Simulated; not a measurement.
Input (r2SCAN/def2-TZVPD):

Input for the program:
```yaml
crystal:
  periodic: [false, false, false]
  atoms:
    - {symbol: C, position_ang: [2.54103258, 0.05132210, -0.59560414]}
    - {symbol: C, position_ang: [1.14791260, 0.49353876, -0.85124403]}
    - {symbol: C, position_ang: [0.08739898, -0.19980636, 0.02071572]}
    - {symbol: C, position_ang: [0.28301284, 0.15051295, 1.49606608]}
    - {symbol: C, position_ang: [-1.32139996, 0.14446140, -0.47608797]}
    - {symbol: C, position_ang: [-2.44716170, -0.60875689, 0.22786842]}
    - {symbol: H, position_ang: [3.38311664, 0.69923804, -0.79448809]}
    - {symbol: H, position_ang: [2.74971677, -0.97736411, -0.33030100]}
    - {symbol: H, position_ang: [1.06782513, 1.57963472, -0.72370126]}
    - {symbol: H, position_ang: [0.89128803, 0.30998714, -1.90814341]}
    - {symbol: H, position_ang: [0.22630662, -1.28266885, -0.09503282]}
    - {symbol: H, position_ang: [1.30398554, -0.06355161, 1.81538013]}
    - {symbol: H, position_ang: [-0.39346564, -0.41083081, 2.14093727]}
    - {symbol: H, position_ang: [0.09940686, 1.21616258, 1.66292794]}
    - {symbol: H, position_ang: [-1.37097887, -0.06416655, -1.54931427]}
    - {symbol: H, position_ang: [-1.47927914, 1.22369596, -0.36851189]}
    - {symbol: H, position_ang: [-2.29681252, -1.68933742, 0.16045827]}
    - {symbol: H, position_ang: [-2.51269251, -0.34865773, 1.28519622]}
    - {symbol: H, position_ang: [-3.41318877, -0.37977299, -0.22569165]}
basis:
  gaussian:
    orbitals: def2-TZVPD
hamiltonian:
  xc: {name: r2SCAN}
magnetization: {spin_polarized: true, initial_magnetization: 1}
output: {forces: true}
```

Output:

```
Functional definition: r2SCAN
integrals: 0.34 GiB planned
1707 factors; their error is unknown
0.56 GiB of the device are held for the grids
2.20 GiB of device memory are held for the factors and their scratch space
mean field: 3.01 GiB planned
mean field evaluation 1: about -6412.3504 eV, gradient 6.2e1 eV
mean field evaluation 2: about -6391.5084 eV, gradient 8.7e1 eV
mean field evaluation 4: about -6431.0988 eV, gradient 5.8e0 eV
mean field evaluation 8: about -6431.2673 eV, gradient 8.3e-2 eV
mean field evaluation 16: about -6431.1783 eV, gradient 9.7e-3 eV
mean field -6431.17834651 eV, -236.3414450249 hartree, gradient 4.8e-5 eV, S^2 0.757025; 0 other end points of the search recorded, 0 dependent functions left out
the calculation of the forces begins
reference -6431.17836658 eV, -236.3414457626 hartree; 25, 24 occupied and 314, 315 virtual orbitals, 1707 factors
Total energy: -6431.17836658 eV, -236.3414457626 hartree
Atom 0 at     2.541033     0.051322    -0.595604 Å, force    -0.077967     0.028057     0.010742 eV/Å
Atom 1 at     1.147913     0.493539    -0.851244 Å, force     0.008540    -0.061364     0.061352 eV/Å
Atom 2 at     0.087399    -0.199806     0.020716 Å, force    -0.014680     0.081686     0.025970 eV/Å
Atom 3 at     0.283013     0.150513     1.496066 Å, force    -0.022900    -0.013726    -0.103114 eV/Å
Atom 4 at    -1.321400     0.144461    -0.476088 Å, force     0.008819    -0.067639     0.082045 eV/Å
Atom 5 at    -2.447162    -0.608757     0.227868 Å, force     0.078093     0.039414    -0.031238 eV/Å
Atom 6 at     3.383117     0.699238    -0.794488 Å, force     0.049110     0.043046    -0.014168 eV/Å
Atom 7 at     2.749717    -0.977364    -0.330301 Å, force     0.000632    -0.070221     0.020532 eV/Å
Atom 8 at     1.067825     1.579635    -0.723701 Å, force    -0.018509     0.066456     0.013943 eV/Å
Atom 9 at     0.891288     0.309987    -1.908143 Å, force    -0.021185    -0.009557    -0.050343 eV/Å
Atom 10 at     0.226307    -1.282669    -0.095033 Å, force     0.013769    -0.090767    -0.013448 eV/Å
Atom 11 at     1.303986    -0.063552     1.815380 Å, force     0.056448    -0.011821     0.008828 eV/Å
Atom 12 at    -0.393466    -0.410831     2.140937 Å, force    -0.031770    -0.031127     0.027243 eV/Å
Atom 13 at     0.099407     1.216163     1.662928 Å, force    -0.010999     0.052477    -0.003325 eV/Å
Atom 14 at    -1.370979    -0.064167    -1.549314 Å, force     0.003850    -0.014313    -0.067292 eV/Å
Atom 15 at    -1.479279     1.223696    -0.368512 Å, force     0.000286     0.073449     0.009299 eV/Å
Atom 16 at    -2.296813    -1.689337     0.160458 Å, force     0.010360    -0.038134    -0.004278 eV/Å
Atom 17 at    -2.512693    -0.348658     1.285196 Å, force    -0.002080     0.016148     0.041297 eV/Å
Atom 18 at    -3.413189    -0.379773    -0.225692 Å, force    -0.029818     0.007936    -0.014045 eV/Å
Dipole moment:    -0.055968     0.001264    -0.034286 e Å
```

It need not be the lowest isomer of its formula.
